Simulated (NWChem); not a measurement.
|  | SMILES | formula | geometry optimised at |
|---|---|---|---|
| A | [SH][GaH2] | GaH3S | PBE0/def2-SVP |
| B | OB(O)O[SiH3] | BSiH5O3 | PBE0/def2-SVP |
| C | O=C1CC[SiH2]1 | C3H6OSi | B3LYP/6-31G* (spherical d) |
| D | ClC(F)(Br)F | CBrClF2 | B3LYP/6-31G* (spherical d) |

Task: Rank by dipole moment, lowest first, as NWChem gives it at RPBE/def2-SVP. Flexible species stand in one conformer each, which need not be the lowest.

Result: D (0.15 D), A (1.06 D), C (2.36 D), B (3.10 D)
